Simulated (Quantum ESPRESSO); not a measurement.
**Worked example: self-consistent single point of Ge (Fd-3m, 2 atoms in the cell) in Quantum ESPRESSO**

Method: PBE, PSlibrary PAW (PBE) pseudopotentials (plane waves; Quantum ESPRESSO).

Input:

```fortran
&CONTROL
    calculation = 'scf'
    prefix = 'ge'
    outdir = './tmp/'
    pseudo_dir = './'
    verbosity = 'high'
    tprnfor = .true.
    tstress = .true.
/
&SYSTEM
    ibrav = 2
    A = 5.7021320000
    nat = 2
    ntyp = 1
    ecutwfc = 30
    ecutrho = 180
    occupations = 'smearing'
    smearing = 'fermi-dirac'
    degauss = 0.000734986
/
&ELECTRONS
    conv_thr = 1.0e-11
/
ATOMIC_SPECIES
Ge    72.6300  Ge.pbe-n-kjpaw_psl.1.0.0.UPF
ATOMIC_POSITIONS {crystal}
Ge    0.0000000000    0.0000000000    0.0000000000
Ge    0.2500000000    0.2500000000    0.2500000000
K_POINTS {automatic}
5 5 5  0 0 0
```

Output, abridged:

```
     G-vector sticks info
     --------------------
     sticks:   dense  smooth     PW     G-vecs:    dense   smooth      PW
     Sum         721     475    151                12675     6879    1243

     bravais-lattice index     =            2
     lattice parameter (alat)  =      10.7755  a.u.
     unit-cell volume          =     312.7868 (a.u.)^3
     number of atoms/cell      =            2
     number of atomic types    =            1
     number of electrons       =         8.00
     number of Kohn-Sham states=            8
     kinetic-energy cutoff     =      30.0000  Ry
     charge density cutoff     =     180.0000  Ry
     scf convergence threshold =      1.0E-11
     mixing beta               =       0.7000
     number of iterations used =            8  plain     mixing
     Exchange-correlation= SLA  PW   PBX  PBC
                           (   1   4   3   4   0   0   0)

     crystal axes: (cart. coord. in units of alat)
               a(1) = (  -0.500000   0.000000   0.500000 )
               a(2) = (   0.000000   0.500000   0.500000 )
               a(3) = (  -0.500000   0.500000   0.000000 )

     reciprocal axes: (cart. coord. in units 2 pi/alat)
               b(1) = ( -1.000000 -1.000000  1.000000 )
               b(2) = (  1.000000  1.000000  1.000000 )
               b(3) = ( -1.000000  1.000000 -1.000000 )

     ./Ge.pbe-n-kjpaw_psl.1.0.0.UPF
     Pseudo is Projector augmented-wave + core cor, Zval =  4.0
     Shape of augmentation charge: PSQ
     Using radial grid of 1207 points,  4 beta functions with:
     Q(r) pseudized with 0 coefficients

     atomic species   valence    mass     pseudopotential
     Ge                4.00    72.63000     Ge( 1.00)

     48 Sym. Ops., with inversion, found (24 have fractional translation)

     point group O_h (m-3m)
     there are 10 classes
   Cartesian axes

     site n.     atom                  positions (alat units)
         1        Ge     tau(   1) = (   0.0000000   0.0000000   0.0000000  )
         2        Ge     tau(   2) = (  -0.2500000   0.2500000   0.2500000  )

   Crystallographic axes

     site n.     atom                  positions (cryst. coord.)
         1        Ge     tau(   1) = (  0.0000000  0.0000000  0.0000000  )
         2        Ge     tau(   2) = (  0.2500000  0.2500000  0.2500000  )

     number of k points=    10  Fermi-Dirac smearing, width (Ry)=  0.0007
                       cart. coord. in units 2pi/alat
        k(    1) = (   0.0000000   0.0000000   0.0000000), wk =   0.0160000
        k(    2) = (  -0.2000000   0.2000000  -0.2000000), wk =   0.1280000
        k(    3) = (  -0.4000000   0.4000000  -0.4000000), wk =   0.1280000
   [... 7 lines left out ...]

     Dense  grid:    12675 G-vectors     FFT dimensions: (  36,  36,  36)

     Smooth grid:     6879 G-vectors     FFT dimensions: (  32,  32,  32)

     Initial potential from superposition of free atoms

     starting charge       7.9985, renormalised to       8.0000

     Self-consistent Calculation

     iteration #  1     ecut=    30.00 Ry     beta= 0.70
     Davidson diagonalization with overlap

---- Real-time Memory Report at c_bands before calling an iterative solver
            55 MiB given to the printing process from OS
            15 MiB allocation reported by mallinfo(arena+hblkhd)
------------------
     ethr =  1.00E-02,  avg # of iterations =  3.0

     Threshold (ethr) on eigenvalues was too large:
     Diagonalizing with lowered threshold

     Davidson diagonalization with overlap

---- Real-time Memory Report at c_bands before calling an iterative solver
            59 MiB given to the printing process from OS
            24 MiB allocation reported by mallinfo(arena+hblkhd)
------------------
     ethr =  4.05E-04,  avg # of iterations =  1.9

     total energy              =    -328.22796964 Ry
     estimated scf accuracy    <       0.03294476 Ry

     iteration #  2     ecut=    30.00 Ry     beta= 0.70
     Davidson diagonalization with overlap

---- Real-time Memory Report at c_bands before calling an iterative solver
            61 MiB given to the printing process from OS
            26 MiB allocation reported by mallinfo(arena+hblkhd)
------------------
     ethr =  4.12E-04,  avg # of iterations =  1.0

     total energy              =    -328.22878420 Ry
     estimated scf accuracy    <       0.00181696 Ry

     iteration #  3     ecut=    30.00 Ry     beta= 0.70
     Davidson diagonalization with overlap

---- Real-time Memory Report at c_bands before calling an iterative solver
            61 MiB given to the printing process from OS
            27 MiB allocation reported by mallinfo(arena+hblkhd)
------------------
     ethr =  2.27E-05,  avg # of iterations =  3.0

     total energy              =    -328.22884019 Ry
     estimated scf accuracy    <       0.00001675 Ry

   [... 2 blocks of this kind left out ...]

     iteration #  6     ecut=    30.00 Ry     beta= 0.70
     Davidson diagonalization with overlap

---- Real-time Memory Report at c_bands before calling an iterative solver
            61 MiB given to the printing process from OS
            27 MiB allocation reported by mallinfo(arena+hblkhd)
------------------
     ethr =  2.10E-11,  avg # of iterations =  2.8

     total energy              =    -328.22884425 Ry
     estimated scf accuracy    <          2.5E-11 Ry

     iteration #  7     ecut=    30.00 Ry     beta= 0.70
     Davidson diagonalization with overlap

---- Real-time Memory Report at c_bands before calling an iterative solver
            61 MiB given to the printing process from OS
            28 MiB allocation reported by mallinfo(arena+hblkhd)
------------------
     ethr =  3.13E-13,  avg # of iterations =  2.3

     End of self-consistent calculation

          k = 0.0000 0.0000 0.0000 (   893 PWs)   bands (ev):

    -6.9819   5.4989   5.5816   5.5816   5.5816   8.1376   8.1376   8.1376

     occupation numbers
     1.0000   0.9999   0.6667   0.6667   0.6667   0.0000   0.0000   0.0000

          k =-0.2000 0.2000-0.2000 (   881 PWs)   bands (ev):

    -6.5155   1.7915   4.9356   4.9356   6.3960   8.9950   8.9950  10.2856

     occupation numbers
     1.0000   1.0000   1.0000   1.0000   0.0000   0.0000   0.0000   0.0000

   [... 8 blocks of this kind left out ...]

     the Fermi energy is     5.5886 ev

!    total energy              =    -328.22884425 Ry
     estimated scf accuracy    <          5.0E-13 Ry
     smearing contrib. (-TS)   =      -0.00002247 Ry
     internal energy E=F+TS    =    -328.22882178 Ry

     The total energy is F=E-TS. E is the sum of the following terms:
     one-electron contribution =       5.36298995 Ry
     hartree contribution      =       1.19028917 Ry
     xc contribution           =     -13.24827340 Ry
     ewald contribution        =     -15.99722080 Ry
     one-center paw contrib.   =    -305.53660671 Ry
      -> PAW hartree energy AE =       8.77523409 Ry
      -> PAW hartree energy PS =      -8.76603464 Ry
      -> PAW xc energy AE      =    -317.88358879 Ry
      -> PAW xc energy PS      =      12.33778264 Ry
      -> total E_H with PAW    =       1.19948861 Ry
      -> total E_XC with PAW   =    -318.79407955 Ry

     convergence has been achieved in   7 iterations

     Forces acting on atoms (cartesian axes, Ry/au):

     atom    1 type  1   force =    -0.00000000    0.00000000    0.00000000
     atom    2 type  1   force =     0.00000000   -0.00000000   -0.00000000

     Total force =     0.000000     Total SCF correction =     0.000000

          total   stress  (Ry/bohr**3)                   (kbar)     P=       26.05
   0.00017710  -0.00000000   0.00000000           26.05       -0.00        0.00
  -0.00000000   0.00017710   0.00000000           -0.00       26.05        0.00
   0.00000000  -0.00000000   0.00017710            0.00       -0.00       26.05

   JOB DONE.
```

The run converged in 7 iterations.

The starting cell has typed, rounded lattice constants, without a prior relaxation at this level. Its lattice was rescaled by a random factor within 2.5 % of one.
